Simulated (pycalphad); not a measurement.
Source of the numbers: pycalphad with the COST 507 light-alloy database (1999); pressure 1 atm. The database dates from 1999; later assessments differ in places, in temperatures and in the compounds included. Not assessed as a whole: an extrapolation from subsystems, which can miss ternary compounds. Phase fractions are per mole of atoms.

Problem. Give the equilibrium state of Mg-9.165Cu-1.461Li-3.545Al (wt.%) at 710 K.

Solution. hcp, fraction 0.910, with 0.02 Cu, 1.7 Li, 1.1 Al wt.%; LAVES_C15, fraction 0.090, with 62.2 Cu, no Li, 17.8 Al wt.%.

Problem. Give the equilibrium state of Mg-9.165Cu-1.461Li-3.545Al (wt.%) at 570 K.

Solution. hcp, fraction 0.902, with <0.01 Cu, 1.7 Li, 0.38 Al wt.%; LAVES_C36, fraction 0.075, with 57.6 Cu, no Li, 21.6 Al wt.%; LAVES_C15, fraction 0.024, with 62.3 Cu, no Li, 17.8 Al wt.%.

Database names, with the compositions (at.%) that they take in these runs: LAVES_C15: Cu 39-41 Mg 33 Al 26-28; LAVES_C36: Cu 35 Mg 33 Al 31. An entry "none" or "no" means that the model of the phase leaves that element out.
